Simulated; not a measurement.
# Debugging a many-body input for CsPbCl3 (Pm-3m)

A first try at the lowest exciton of CsPbCl3 (Pm-3m), what the program said, and an input that works.

Program: an electronic-structure code. Level of theory: Bethe-Salpeter equation with static RPA screening on PBE, plane waves, PAW. Results are calculated unless marked as measured.

## (1) The starting structure

It takes space group Pm-3m (No. 221, cubic). The conventional cell has a = 5.605 Å, b = 5.605 Å, c = 5.605 Å, α = 90.00°, β = 90.00°, γ = 90.00°. Nearest to Cs lie 12 Cl at 3.96 Å. Nearest to Pb lie 6 Cl at 2.80 Å. Nearest to Cl lie 2 Pb at 2.80 Å and 4 Cs at 3.96 Å. Farther neighbours and most contacts between anions are not listed.

The cell and positions come from the Crystallography Open Database and are kept as given unless a step says otherwise. Spin-orbit coupling is left out unless a step names it. The default PAW set here is soft_2. Its files were made with PBE.

## (2) First try

input.yaml reads:

```yaml
crystal:
  lattice:
    - [5.605, 0.0, 0.0]
    - [0.0, 5.605, 0.0]
    - [0.0, 0.0, 5.605]
  atoms:
    - { symbol: Cs, position: [0.0, 0.0, 0.0] }
    - { symbol: Pb, position: [0.5, 0.5, 0.5] }
    - { symbol: Cl, position: [0.5, 0.5, 0.0] }
    - { symbol: Cl, position: [0.0, 0.5, 0.5] }
    - { symbol: Cl, position: [0.5, 0.0, 0.5] }
kpoints:
  mp_grid: { grid: [2, 2, 2] }
hamiltonian:
  xc: pbe
scf:
  occupations: { method: fixed }
gw:
  n_empty_bands: 185
  ecut_chi: 60
  qp_bands: [v2, c2]
  qp_kpoints: band_edges
  screening: { model: contour_deformation }
  q_mesh: [1, 1, 1]
  bse: { transition_bands: [v2, c2] }
```

Launch:

```console
$ dft run input.yaml --threads 3 --pin off --max-ram 64512MiB --backend cuda --events-out ev --progress --plain --runs-dir out --devices 1 --max-vram 24GiB  # rebuilt from the run's record
```

Numbers of over 12 decimals in the logs are rounded to 6 here.

Log:

```text
Error: inconsistent input (gw.bse, gw.q_mesh): the BSE direct kernel pairs every (k, k′) transition, so its q = k − k′ transfer set is the full k-mesh — a coarser gw.q_mesh cannot host it; drop q_mesh (the screening then runs on the k-mesh) or drop the bse: block
```

Elapsed: 0.03 s, on 3 threads of AMD EPYC 7R13 (Zen 3), shared host; peak memory 0.06 GiB.

**What went wrong?**

The run ended with an error.

The program's message: “Error: inconsistent input (gw.bse, gw.q_mesh): the BSE direct kernel pairs every (k, k′) transition, so its q = k − k′ transfer set is the full k-mesh — a coarser gw.q_mesh cannot host it; drop q_mesh …”

The fault: q mesh beside excitons. The electron-hole kernel needs every transfer of the k mesh.

## (3) A better input

Light makes an electron and a hole together. The Bethe-Salpeter equation adds their screened attraction and their exchange, in a window of bands around the gap. The screening is rebuilt for this mesh, statically, with 286 empty bands and 150 eV, which need not match the G0W0 run that gave the shift.

input.yaml, the sections that differ from step 2:

```yaml
kpoints:
  mp_grid: { grid: [4, 4, 4] }
gw:
  n_empty_bands: 286
  ecut_chi: 150
  qp_bands: [v1, c1]
  qp_kpoints: []
  bse:
    transition_bands: [v9, c5]
    qp_source: scissors
    spin: both
    broadening: 0.15
    e_max: 9
    de: 0.1
    n_excitons: 12
    scissors: 1.333
# crystal, hamiltonian, scf: as in step 2
```

Log:

```text
GPUs: using 1 of 1 available (devices: 1).
[...]
device memory: the entry about to start is reckoned to put 1.1 GiB on a device that reports 66.8 GiB free (of which the cap on the GPU budget leaves the run 24.0 GiB)
GPU FFT provider: cuFFT
GPU libraries: cuBLAS 13.8.1, cuFFT 12.4.0, cuSOLVER 12.3.2
Crystal: 5 atoms, lattice volume = 176.087 Å³
Basis set: ecut = 420 eV, 3407 PW (Γ)
Bands: 27, of which v1, the nominal top of the filled ones, is band 22 counted from 1 (21 counted from 0)
Symmetry: 48 space group operations
[...]
k-points: 10 of 64
[...]
GPU buffer pool allocated for 64000 grid points (all kernels)
GPU transforms: local potential and band sums: pruned to the plane-wave sphere, on 40×40×40
[...]
SCF iter   1: F=—  HF=-20823.255651 eV  |F-HF|=—  |Δ(HF+E_count)|=         —  Δρ=4.97e-4  dr2=5.52e-4  ethr=1.77e-3  ⟨swp⟩=4.7  Hψ=1124  notcnv=0  defer=24
[...]
no quasiparticle row is asked (gw.qp_kpoints: []): no self-energy is formed
--- BSE, the full Hamiltonian: transition bands 14..27 (1-based), QP source scissors Δ = 1.3330 eV, η = 0.1500 eV ---
  direct gap over the transition bands E_g = 3.2593 eV
  independent-particle ε₂ (isotropic): the first peak in photon energy that reaches 0.5 of the largest value on the photon grid stands at 4.2000 eV
  singlet: D = 3033 transitions (at most N_k N_v N_c = 64·9·7), matrices of 3.10 MB by symmetry, their asymmetry as assembled 3.38e-13
    solver: dense (3033 poles)
    ε₂ (isotropic): the first peak in photon energy that reaches 0.5 of the largest value on the photon grid stands at 3.6000 eV
    lowest excitons Ω (binding E_g − Ω): Ω1 = 2.8549 eV (0.4044 eV) Ω2 = 2.8549 eV (0.4044 eV) Ω3 = 2.8549 eV (0.4044 eV)
  triplet (exchange-off; dark — its exciton energies are the physical product): D = 3033 transitions (at most N_k N_v N_c = 64·9·7), matrices of 3.10 MB by symmetry, their asymmetry as assembled 3.38e-13
    solver: dense (3033 poles)
[...]
[key lines of the parts left out:]
SCF converged after 6 iterations
Free energy (F): -20823.254648 eV
Fermi energy:    4.122120 eV
```

Wall time 15 s (1 × NVIDIA H100 80GB HBM3 (shared by 3 runs) with 3 threads); peak memory 2.1 GiB.

Numbers from this step:

```
RPA ε∞ on this mesh (eigenvalues)                              : 4.344, 4.344, 4.344
lowest singlet exciton                                         : 2.855 eV
binding of the lowest state below the direct gap               : 0.4044 eV
first strong exciton (over a fiftieth of the strongest listed) : 2.855 eV
direct gap of the transition levels                            : 3.259 eV
transitions in the window                                      : 3033
lowest triplet exciton                                         : 2.816 eV
triplet binding                                                : 0.4434 eV
```

The binding is 0.96 times the screened Coulomb term of one mesh cell (0.42 eV), so it is not shown settled.

The lowest singlet stands at 2.855 eV, 0.404 eV under the least direct gap on its mesh.

## (4) Results

```json
{"first try": "refused after 0.03 s", "better run": "lowest singlet 2.85 eV (4×4×4 mesh, bands v9 to c5, scissors 1.333 eV, screening to 150 eV, broadening 0.15 eV)"}
```

Without the fault the step runs. The lowest singlet lies at 2.855 eV, 0.404 eV below the direct gap of 3.259 eV and is bright. Where an edge is built on 6p states of lead, bismuth or thallium, scalar-relativistic gaps usually stand too wide, by a few tenths to over one eV. The many-body steps are scalar-relativistic: spin-orbit coupling is not in them.

[Paths, hosts, dates, memory and timing lines, banners, echoed tables and standing remarks are left out of the program output.]

[Logs are printed without paths, hosts, clocks, repeated set-up lines and the standing remarks that a program may print on its own settings, such as how far it seeks lower states.]

[Runs of the session that timed out or met a known fault of the program may be left out.]

[Cells called generated may have been cut or substituted from an entry of the Crystallography Open Database or the Materials Project.]

[Hosts, paths, dates, database ids (printed as entryN), source tags and the programs' standing remarks are cut or masked in the printed files.]
